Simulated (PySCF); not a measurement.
Gas-phase reaction: CH3CF3 + C4H6 (butadiene) ⇌ 3 CH2CHF

Energies from PySCF, thermal terms from the rigid-rotor harmonic-oscillator model, ideal gas at 1 bar. † marks an energy on the PBE0/def2-TZVP geometry and frequencies; other levels use their own. CCSD(T) freezes the core. 6-31G* has spherical d functions here. All species are closed-shell singlets. B3LYP is the form with VWN-RPA correlation. CCSD(T) isn't extrapolated to the basis-set limit; its ΔH°(298 K) is 238.2 kJ in def2-SVP and 216.2 kJ in def2-TZVPP. The harmonic model lacks anharmonicity and excited electronic states, which grow with temperature; levels with a mode under 35 cm⁻¹ are left out. Internal rotation in CH3CF3, C4H6 (butadiene) is treated as a harmonic vibration of one conformer, which makes the entropy rough.

ΔH° and ΔS° at 298 K: B3LYP/6-31G* 224 kJ, 194 J/K; CCSD(T)/def2-SVP† 238 kJ, 194 J/K; CCSD(T)/def2-TZVPP† 216 kJ, 194 J/K.

Question: With the heat capacities included, give log10 K (1 bar) at 500, 800, 1000, 1400, 1800 K from B3LYP/6-31G*, CCSD(T)/def2-SVP†, CCSD(T)/def2-TZVPP†.

Answer: 
```json
[
 {"T (K)": "500", "B3LYP/6-31G*": "-13.2", "CCSD(T)/def2-SVP†": "-14.8", "CCSD(T)/def2-TZVPP†": "-12.5"},
 {"T (K)": "800", "B3LYP/6-31G*": "-4.6", "CCSD(T)/def2-SVP†": "-5.6", "CCSD(T)/def2-TZVPP†": "-4.1"},
 {"T (K)": "1000", "B3LYP/6-31G*": "-1.7", "CCSD(T)/def2-SVP†": "-2.5", "CCSD(T)/def2-TZVPP†": "-1.4"},
 {"T (K)": "1400", "B3LYP/6-31G*": "1.5", "CCSD(T)/def2-SVP†": "0.9", "CCSD(T)/def2-TZVPP†": "1.7"},
 {"T (K)": "1800", "B3LYP/6-31G*": "3.2", "CCSD(T)/def2-SVP†": "2.7", "CCSD(T)/def2-TZVPP†": "3.4"}
]
```
